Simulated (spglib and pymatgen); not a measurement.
```cif
data_Bi4Cu8K4S12
_chemical_formula_sum 'K4 Cu8 Bi4 S12'
_space_group_name_H-M_alt 'P-1'
_space_group_IT_number 2
_space_group_name_Hall '-P 1'
_cell_length_a 6.54518
_cell_length_b 9.32212
_cell_length_c 10.73883
_cell_angle_alpha 90.637
_cell_angle_beta 90.626
_cell_angle_gamma 90.764
loop_
_atom_site_label
_atom_site_type_symbol
_atom_site_symmetry_multiplicity
_atom_site_Wyckoff_symbol
_atom_site_fract_x
_atom_site_fract_y
_atom_site_fract_z
_atom_site_occupancy
K1 K 2 i 0.79120 0.06540 0.12540 1
K2 K 2 i 0.29860 0.07050 0.37270 1
Cu1 Cu 2 i 0.50640 0.37330 0.17030 1
Cu2 Cu 2 i 0.01770 0.23030 0.64160 1
Cu3 Cu 2 i 0.07090 0.35250 0.96010 1
Cu4 Cu 2 i 0.57250 0.34690 0.54480 1
Bi1 Bi 2 i 0.46470 0.67820 0.15260 1
Bi2 Bi 2 i 0.02620 0.54360 0.65060 1
S1 S 2 i 0.11380 0.81120 0.16770 1
S2 S 2 i 0.36090 0.19210 0.65580 1
S3 S 2 i 0.34120 0.21830 0.04270 1
S4 S 2 i 0.37590 0.42340 0.36080 1
S5 S 2 i 0.84180 0.42080 0.12140 1
S6 S 2 i 0.15710 0.78090 0.54210 1
```

Q: Compute the powder pattern for Cu Kα radiation (λ = 1.54184 Å).

A: Simulated powder pattern, Cu Kα, λ = 1.54184 Å (kinematic, ideal powder, no thermal factors, no anomalous dispersion; the 30 strongest lines at most, above 1 %, up to 2θ = 90°):

```json
[
 {"2θ (°)": "9.49", "I/Imax (%)": "100", "hkl": "(010)"},
 {"2θ (°)": "12.65", "I/Imax (%)": "12", "hkl": "(011)"},
 {"2θ (°)": "15.78", "I/Imax (%)": "6.3", "hkl": "(-1 0 1)"},
 {"2θ (°)": "15.94", "I/Imax (%)": "5.9", "hkl": "(101)"},
 {"2θ (°)": "18.44", "I/Imax (%)": "6.9", "hkl": "(1 -1 1)"},
 {"2θ (°)": "18.49", "I/Imax (%)": "6.4", "hkl": "(1 1 -1)"},
 {"2θ (°)": "23.28", "I/Imax (%)": "9.5", "hkl": "(1 -2 0)"},
 {"2θ (°)": "25.14", "I/Imax (%)": "7.3", "hkl": "(121)"},
 {"2θ (°)": "25.45", "I/Imax (%)": "6.9", "hkl": "(022)"},
 {"2θ (°)": "27.25", "I/Imax (%)": "18", "hkl": "(200)"},
 {"2θ (°)": "28.29", "I/Imax (%)": "15", "hkl": "(-1 0 3)"},
 {"2θ (°)": "28.56", "I/Imax (%)": "17", "hkl": "(103)"},
 {"2θ (°)": "28.72", "I/Imax (%)": "6.3", "hkl": "(-1 2 2)+(1 2 -2)"},
 {"2θ (°)": "28.80", "I/Imax (%)": "12", "hkl": "(2 -1 0)"},
 {"2θ (°)": "29.04", "I/Imax (%)": "11", "hkl": "(210)"},
 {"2θ (°)": "29.85", "I/Imax (%)": "21", "hkl": "(0 -3 1)"},
 {"2θ (°)": "29.87", "I/Imax (%)": "16", "hkl": "(1 1 -3)"},
 {"2θ (°)": "29.94", "I/Imax (%)": "8.2", "hkl": "(-2 1 1)"},
 {"2θ (°)": "30.31", "I/Imax (%)": "22", "hkl": "(113)"},
 {"2θ (°)": "31.34", "I/Imax (%)": "6.9", "hkl": "(0 -2 3)"},
 {"2θ (°)": "31.71", "I/Imax (%)": "10", "hkl": "(1 -3 0)"},
 {"2θ (°)": "32.06", "I/Imax (%)": "7.4", "hkl": "(130)"},
 {"2θ (°)": "33.38", "I/Imax (%)": "12", "hkl": "(004)+(2 1 -2)"},
 {"2θ (°)": "36.49", "I/Imax (%)": "6.8", "hkl": "(132)"},
 {"2θ (°)": "38.59", "I/Imax (%)": "8.0", "hkl": "(033)"},
 {"2θ (°)": "40.65", "I/Imax (%)": "7.4", "hkl": "(2 -3 1)"},
 {"2θ (°)": "45.00", "I/Imax (%)": "5.3", "hkl": "(142)"},
 {"2θ (°)": "46.57", "I/Imax (%)": "5.4", "hkl": "(1 -3 4)"},
 {"2θ (°)": "48.64", "I/Imax (%)": "6.6", "hkl": "(-3 0 3)"},
 {"2θ (°)": "49.15", "I/Imax (%)": "7.7", "hkl": "(303)+(125)"}
]
```

Structure: Materials Project mp-1194436, relaxed with DFT. Analysis: spglib and pymatgen, 0.01 Å.
